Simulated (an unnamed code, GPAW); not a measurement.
## A C8 chain between two Sn chains: relaxation, then transmission at several levels

How well does a C8 chain between two Sn chains conduct once its atoms have relaxed, and how much do cheaper levels lose?

Calculated with GPAW 26.7.0 and the unnamed code; unnamed-code plane waves; relaxation of the junction with the lead ends held, in the first sound run; inputs show where later runs differ.

This is a report of a sequence of runs, with most program output left out.

### 1. The starting structure

The cell holds 20 atoms: 12 Sn and 8 C. Cell: a = 9.000 Å, b = 9.000 Å, c = 43.114 Å, α = 90.0°, β = 90.0°, γ = 90.0°. Regions: left lead, 6 atoms (6 Sn); channel, 8 atoms (8 C); right lead, 6 atoms (6 Sn). Vacuum lies along a and b. The structure is stacked along c, and the current runs across the ab planes.

### 2. Relaxation

Transmission follows bond lengths closely, so the atoms between the held lead ends are relaxed first, from a slightly shaken start that lets symmetry break.

File input.yaml:

```yaml
crystal:
  lattice:
    - [9.0, 0.0, 0.0]
    - [0.0, 9.0, 0.0]
    - [0.0, 0.0, 43.1138]
  atoms:
    - { symbol: Sn, position: [0.5, 0.5, 0.0318923407] }
    - { symbol: Sn, position: [0.5, 0.5, 0.0956770222] }
    - { symbol: Sn, position: [0.5, 0.5, 0.1594617037] }
    - { symbol: Sn, position: [0.5, 0.5, 0.2232463851] }
    - { symbol: Sn, position: [0.4988011051, 0.5040122503, 0.2880030534] }
    - { symbol: Sn, position: [0.5010574531, 0.5013804473, 0.3504751032] }
    - { symbol: C, position: [0.496952931, 0.4969987979, 0.3956261583] }
    - { symbol: C, position: [0.5030973494, 0.4998123603, 0.4249393088] }
    - { symbol: C, position: [0.4978667652, 0.4963739426, 0.4550942245] }
    - { symbol: C, position: [0.4971947694, 0.501997189, 0.4844725634] }
    - { symbol: C, position: [0.4984774279, 0.4992024053, 0.514547081] }
    - { symbol: C, position: [0.5041022748, 0.4959452819, 0.5440989069] }
    - { symbol: C, position: [0.5071232505, 0.4914960325, 0.5741709432] }
    - { symbol: C, position: [0.4975876467, 0.5003885055, 0.6024858331] }
    - { symbol: Sn, position: [0.4992157351, 0.4999052411, 0.6493029069] }
    - { symbol: Sn, position: [0.4920387557, 0.5021547854, 0.7140800868] }
    - { symbol: Sn, position: [0.5, 0.5, 0.7767536149] }
    - { symbol: Sn, position: [0.5, 0.5, 0.8405382963] }
    - { symbol: Sn, position: [0.5, 0.5, 0.9043229778] }
    - { symbol: Sn, position: [0.5, 0.5, 0.9681076593] }
kpoints:
  mp_grid: { grid: [1, 1, 2] }
hamiltonian:
  xc: pbe
scf:
  occupations: { method: fermi_dirac, width: 0.1 }
relax:
  f_tol: 0.03
  max_steps: 80
  constraints: [{ sites: [0, 1, 2, 3, 16, 17, 18, 19] }]
```

On the command line:

```sh
$ dft run input.yaml --threads 4 --pin off --max-ram 8192MiB --backend cpu --events-out ev --progress --plain --runs-dir out
```

Run time: 3.2 min. Hardware: 4 threads of Arm Neoverse V1, shared host; peak memory 4.5 GiB; 12 min of CPU time.

Step by step:

```tsv
step	energy less that of the first step (eV)	largest force component (eV/Å)
1	0.0000	2.3621
2	-0.1249	0.7198
3	-0.2159	0.5704
4	-0.3775	0.5990
5	-0.6888	0.6052
6	-0.9702	0.6079
7	-1.1545	0.2029
8	-1.1841	0.0751
9	-1.1882	0.1162
10	-1.1908	0.0927
11	-1.1914	0.0659
12	-1.1920	0.0533
13	-1.1922	0.0253
14	-1.1922	0.0253
```

The atoms that moved most (Å):

```tsv
atom	dx	dy	dz	length
Sn15	0.935	-0.099	-0.002	0.941
Sn6	0.926	-0.005	0.005	0.926
Sn5	-0.575	-0.055	-0.020	0.578
Sn16	-0.507	0.047	-0.072	0.514
C13	-0.112	0.077	0.056	0.147
C12	-0.128	0.041	0.015	0.135
C14	0.011	-0.009	0.096	0.097
C11	-0.090	0.014	0.034	0.097
```

Numbers from this step:

| Quantity | Value |
| --- | --- |
| free energy | -74273.1960 eV |
| smearing term TS | 0.5209 eV |
| symmetry operations | 1 |

The relaxation lowered the energy of the cell by 1.19 eV.

### 3. Plane waves, PBE

A plane-wave run comes first: its basis does not favour the atoms, so it serves as the reference for the orbital bases.

This step: unnamed-code plane waves; Landauer transmission by layers, zero bias (unnamed code).

File input.yaml:

```yaml
crystal:
  lattice:
    - [9.0, 0.0, 0.0]
    - [0.0, 9.0, 0.0]
    - [0.0, 0.0, 43.1138]
  atoms:
    - { symbol: Sn, position: [0.5, 0.5, 0.0318923407] }
    - { symbol: Sn, position: [0.5, 0.5, 0.0956770222] }
    - { symbol: Sn, position: [0.5, 0.5, 0.1594617037] }
    - { symbol: Sn, position: [0.5, 0.5, 0.2232463851] }
    - { symbol: Sn, position: [0.4349474921, 0.4978979676, 0.2875320598] }
    - { symbol: Sn, position: [0.6039791466, 0.5008509346, 0.3505834296] }
    - { symbol: C, position: [0.4986915782, 0.5003315907, 0.3950744508] }
    - { symbol: C, position: [0.494563189, 0.50045328, 0.4243160673] }
    - { symbol: C, position: [0.4899522995, 0.5007254608, 0.4553384764] }
    - { symbol: C, position: [0.4883214031, 0.500471045, 0.4844616214] }
    - { symbol: C, position: [0.4885056294, 0.5007753221, 0.5153300912] }
    - { symbol: C, position: [0.4898682493, 0.5005213372, 0.5444540054] }
    - { symbol: C, position: [0.4946386206, 0.5000676811, 0.5754743572] }
    - { symbol: C, position: [0.4988590201, 0.4994100339, 0.6047133994] }
    - { symbol: Sn, position: [0.6031462019, 0.4889148742, 0.6492458701] }
    - { symbol: Sn, position: [0.4356806558, 0.5073476114, 0.7124110156] }
    - { symbol: Sn, position: [0.5, 0.5, 0.7767536149] }
    - { symbol: Sn, position: [0.5, 0.5, 0.8405382963] }
    - { symbol: Sn, position: [0.5, 0.5, 0.9043229778] }
    - { symbol: Sn, position: [0.5, 0.5, 0.9681076593] }
kpoints:
  mp_grid: { grid: [1, 1, 2] }
hamiltonian:
  xc: pbe
scf:
  occupations: { method: fermi_dirac, width: 0.1 }
output:
  transmission:
    leads: [[0, 1]]
    e_range: [-2, 2]
    de: 0.025
    kmesh: [1, 1]
    reduced_basis: true
  write_potential: true
  write_density: true
  volumetric_format: npy
```

The job ended after 2.3 min (4 threads; peak memory 4.6 GiB).

Numbers from this step:

| Item | Value |
| --- | --- |
| free energy | -74273.1959 eV |
| lead level | 0 eV from the Fermi level |
| transmission at the Fermi level (one spin) | 0.7679 |
| open channels of the lead at the Fermi level (one spin) | 3 |
| step of the potential along the lead | 1.7 meV |
| offset of the lead | 0 Å |
| filling of the lead less its bulk value, in size | 3.3 meV |
| conductance | 0.7656 G₀ |

One spin. The transmission, zone mean by energy, zero at the Fermi level:

```tsv
energy (eV)	transmission, zone mean
-2.000	0.0147
-1.900	0.0225
-1.800	0.0387
-1.700	0.0793
-1.600	0.215
-1.500	0.781
-1.450	0.996
-1.400	0.664
-1.300	0.246
-1.200	0.131
-1.100	0.0900
-1.000	0.0744
-0.900	0.0723
-0.800	0.127
-0.700	0.195
-0.600	0.236
-0.500	0.275
-0.400	0.332
-0.300	0.419
-0.200	0.538
-0.100	0.663
0.000	0.768
0.100	0.852
0.200	0.930
0.300	1.01
0.400	1.08
0.500	1.14
0.600	1.17
0.700	1.18
0.725	1.18
0.800	1.18
0.900	1.15
1.000	1.12
1.100	1.08
1.200	1.07
1.300	1.11
1.400	1.22
1.500	1.26
1.600	1.41
1.700	1.28
1.800	1.06
1.900	0.969
2.000	1.07
```

One spin. Table of open channels, zone mean by energy, zero at the Fermi level:

```tsv
energy (eV)	open channels, zone mean
-2.000	1
-1.900	1
-1.800	1
-1.700	1
-1.600	1
-1.500	1
-1.400	1
-1.300	1
-1.200	1
-1.100	1
-1.000	1
-0.900	1
-0.800	3
-0.700	3
-0.600	3
-0.500	3
-0.400	3
-0.300	3
-0.200	3
-0.100	3
0.000	3
0.100	3
0.200	3
0.300	3
0.400	3
0.500	3
0.600	3
0.700	3
0.800	3
0.900	3
1.000	3
1.100	3
1.200	3
1.300	3
1.400	3
1.500	3
1.600	3
1.700	3
1.800	3
1.900	3
2.000	3
```

Crystal 0, spin -, k parallel (0, 0); distinct values, listed up to 1.5 1/Å. Table of Im kz of the slowest decaying states by energy, zero at the Fermi level:

```tsv
energy (eV)	decay 1 (Å⁻¹)	decay 2 (Å⁻¹)	decay 3 (Å⁻¹)	decay 4 (Å⁻¹)
-2.000	0.515	0.516	1.19	1.31
-1.800	0.471	0.472	1.17	1.29
-1.600	0.421	0.422	1.15	1.27
-1.400	0.365	0.365	1.12	1.25
-1.200	0.296	0.297	1.10	1.22
-1.000	0.205	0.207	1.07	1.20
-0.800	1.05	1.18	1.26	1.26
-0.600	1.02	1.16	1.24	1.24
-0.400	0.996	1.13	1.22	1.22
-0.200	0.969	1.11	1.20	1.20
0.000	0.940	1.09	1.18	1.18
0.200	0.911	1.06	1.16	1.16
0.400	0.881	1.03	1.14	1.14
0.600	0.850	1.01	1.12	1.12
0.800	0.818	0.982	1.09	1.10
1.000	0.784	0.954	1.07	1.08
1.200	0.749	0.926	1.04	1.05
1.400	0.713	0.897	1.02	1.03
1.600	0.674	0.867	0.991	1.01
1.800	0.633	0.835	0.963	0.982
2.000	0.589	0.803	0.935	0.957
```

Crystal 0, spin -, k parallel (0, 0). Table of Re kz of states that move upwards by energy, zero at the Fermi level:

```tsv
energy (eV)	channel 1 (Å⁻¹)	channel 2 (Å⁻¹)	channel 3 (Å⁻¹)
-2.000	-1.06	-	-
-1.800	-1.04	-	-
-1.600	-1.02	-	-
-1.400	-1.00	-	-
-1.200	-0.984	-	-
-1.000	-0.966	-	-
-0.800	-0.949	0.0581	0.0626
-0.600	-0.931	0.224	0.225
-0.400	-0.914	0.312	0.312
-0.200	-0.897	0.380	0.381
0.000	-0.881	0.439	0.440
0.200	-0.864	0.492	0.492
0.400	-0.848	0.539	0.540
0.600	-0.832	0.584	0.584
0.800	-0.816	0.626	0.626
1.000	-0.800	0.666	0.666
1.200	-0.784	0.704	0.705
1.400	-0.769	0.741	0.742
1.600	-0.754	0.777	0.778
1.800	-0.738	0.813	0.813
2.000	-0.723	0.848	0.848
```

The electrostatic potential energy of an electron (with the applied field's), less the Fermi level, planar mean oscillates, so the rows of the table below give means over windows of 1.29 Å about each position, cut where the curve ends. Its first 14 maxima inside the range that stand out by 2 % of the span (Å: eV): 1.4: 3.61, 2.7: 4.13, 4.2: 3.62, 5.5: 4.11, 6.9: 3.59, 8.2: 4.09, 9.6: 3.58, 10.9: 4.06, 12.4: 3.41, 13.8: 3.85, 15.1: 3.41, 16.4: 4.05, 17.7: 4.33, 19.0: 4.38. Its first 14 minima: 0.9: 3.36, 1.9: 3.36, 3.6: 3.36, 4.6: 3.37, 6.3: 3.35, 7.3: 3.34, 9.1: 3.34, 10.2: 3.33, 11.9: 3.21, 12.9: 3.13, 14.7: 3.15, 15.7: 3.23, 17.0: 3.54, 18.3: 3.68.

Electrostatic potential energy of an electron (with the applied field's), less the Fermi level, planar mean against z; means over each step:

```tsv
z (Å)	electrostatic potential energy of an electron (with the applied field's), less the Fermi level, planar mean (eV)
0.65	3.67
1.94	3.61
3.23	3.75
4.52	3.55
5.80	3.81
7.10	3.48
8.38	3.85
9.68	3.43
10.96	3.83
12.25	3.30
13.54	3.59
14.84	3.30
16.12	3.68
17.41	3.93
18.71	4.02
20.00	4.06
21.29	4.08
22.57	4.07
23.86	4.04
25.16	3.98
26.45	3.80
27.73	3.34
29.03	3.55
30.32	3.32
31.61	3.63
32.90	3.57
34.19	3.63
35.48	3.66
36.77	3.58
38.06	3.76
39.35	3.54
40.64	3.84
41.93	3.49
```

The valence density, planar mean oscillates, so the rows of the table below give means over windows of 2.73 Å about each position, cut where the curve ends. Its first 14 maxima inside the range that stand out by 2 % of the span (Å: e/Å³): 1.4: 0.159, 4.2: 0.160, 6.9: 0.161, 9.6: 0.161, 12.4: 0.160, 15.1: 0.160, 18.0: 0.0418, 20.4: 0.0411, 23.0: 0.0411, 25.1: 0.0419, 28.0: 0.159, 30.8: 0.160, 33.5: 0.161, 36.2: 0.161. Its first 14 minima: 2.7: 0.0162, 5.5: 0.0161, 8.2: 0.0163, 11.1: 0.0164, 13.8: 0.0160, 16.1: 0.0251, 19.0: 0.0344, 21.6: 0.0348, 24.1: 0.0344, 27.0: 0.0251, 29.3: 0.0159, 32.0: 0.0163, 34.9: 0.0163, 37.7: 0.0161.

Table of valence density, planar mean by z; means over each step:

```tsv
z (Å)	valence density, planar mean (e/Å³)
1.36	0.0632
4.09	0.0632
6.82	0.0632
9.55	0.0633
12.28	0.0630
15.01	0.0638
17.74	0.0381
20.47	0.0381
23.20	0.0381
25.93	0.0366
28.66	0.0629
31.39	0.0628
34.12	0.0631
36.85	0.0630
39.58	0.0631
42.31	0.0784
```

T at the Fermi level is 0.768 of 3 open channels a spin.

(Continued in part 2 of 3.)

[Logs are printed without paths, hosts, clocks, repeated set-up lines and the standing remarks that a program may print on its own settings, such as how far it seeks lower states.]

[Hosts, paths, dates, database ids (printed as entryN), source tags and the programs' standing remarks are cut or masked in the printed files.]
